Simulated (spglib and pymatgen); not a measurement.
# Pr₄CdPd structure problem

An unreduced description of a crystal follows.

```yaml
crystal:
  lattice:
    - [6.32854, -7.29886, 2.85118]
    - [2.70982, -15.95379, 6.51863]
    - [-1.09903, 2.17967, -9.77211]
  atoms:
    - { symbol: Cd, position: [0.23792, 0.06581, 0.20168] }
    - { symbol: Cd, position: [0.91996, 0.06581, 0.88372] }
    - { symbol: Cd, position: [0.91996, 0.06581, 0.20168] }
    - { symbol: Cd, position: [0.60200, 0.38377, 0.20168] }
    - { symbol: Pd, position: [0.91996, 0.50163, 0.19118] }
    - { symbol: Pd, position: [0.34528, 0.07631, 0.76586] }
    - { symbol: Pd, position: [0.91996, 0.50163, 0.76586] }
    - { symbol: Pd, position: [0.49464, 0.50163, 0.76586] }
    - { symbol: Pr, position: [0.91996, 0.70960, 0.18649] }
    - { symbol: Pr, position: [0.91996, 0.45208, 0.42897] }
    - { symbol: Pr, position: [0.29136, 0.70960, 0.18649] }
    - { symbol: Pr, position: [0.30640, 0.45208, 0.81541] }
    - { symbol: Pr, position: [0.53352, 0.83852, 0.42897] }
    - { symbol: Pr, position: [0.53352, 0.83852, 0.81541] }
    - { symbol: Pr, position: [0.91996, 0.29399, 0.97350] }
    - { symbol: Pr, position: [0.91996, 0.83852, 0.81541] }
    - { symbol: Pr, position: [0.30640, 0.45208, 0.42897] }
    - { symbol: Pr, position: [0.32520, 0.29399, 0.97350] }
    - { symbol: Pr, position: [0.54856, 0.08100, 0.18649] }
    - { symbol: Pr, position: [0.91996, 0.08100, 0.55789] }
    - { symbol: Pr, position: [0.54856, 0.08100, 0.55789] }
    - { symbol: Pr, position: [0.29136, 0.70960, 0.55789] }
    - { symbol: Pr, position: [0.91996, 0.29399, 0.56826] }
    - { symbol: Pr, position: [0.51472, 0.69923, 0.97350] }
```

Q: Determine the space group and list the independent atoms.

A: Cubic, point group -43m, Pearson symbol cF96; the primitive cell holds 24 atoms. Sites, in one of the equivalent choices of origin:

Space group F-43m (No. 216); a = b = c = 14.245 Å, α = β = γ = 90.00°

| atom | site | symmetry | x | y | z |
|---|---|---|---|---|---|
| Pr | 16e | .3m | 0.1487 | 0.1487 | 0.1487 |
| Pr | 24f | 2.mm | 0.0000 | 0.0000 | 0.3068 |
| Pr | 24g | 2.mm | 0.2500 | 0.2500 | 0.5643 |
| Cd | 16e | .3m | 0.9205 | 0.9205 | 0.9205 |
| Pd | 16e | .3m | 0.3563 | 0.3563 | 0.3563 |

Structure: Materials Project mp-1209682, relaxed with DFT. Analysis: spglib and pymatgen, 0.01 Å.
